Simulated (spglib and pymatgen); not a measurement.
This cell was written in a non-standard basis with a shifted origin.

```
CELL_PARAMETERS angstrom
      3.44919     1.66512    -2.29535
     -3.52170     8.70064     1.01973
     -2.79357     6.27293     4.69590
ATOMIC_POSITIONS crystal
  Sb 0.12134 0.35321 0.52804
  Te 0.64295 0.09240 0.57127
  Te 0.59972 0.61402 0.48481
  Tl 0.12134 0.85321 0.52804
```

Task: Find the space group, the conventional cell and the occupied Wyckoff positions.

Result: Trigonal, point group -3m, Pearson symbol hR4; the primitive cell holds 4 atoms. Sites, in one of the equivalent choices of origin:

Space group R-3m, hexagonal axes (No. 166); a = b = 4.465 Å, c = 23.728 Å, α = β = 90.00°, γ = 120.00°

```tsv
atom	site	symmetry	x	y	z
Tl	3a	-3m	0.0000	0.0000	0.0000
Sb	3b	-3m	0.0000	0.0000	0.5000
Te	6c	3m	0.0000	0.0000	0.2392
```

Coordinates from mp-4573 of the Materials Project (computed, not measured). Analysis: spglib and pymatgen, 0.01 Å.
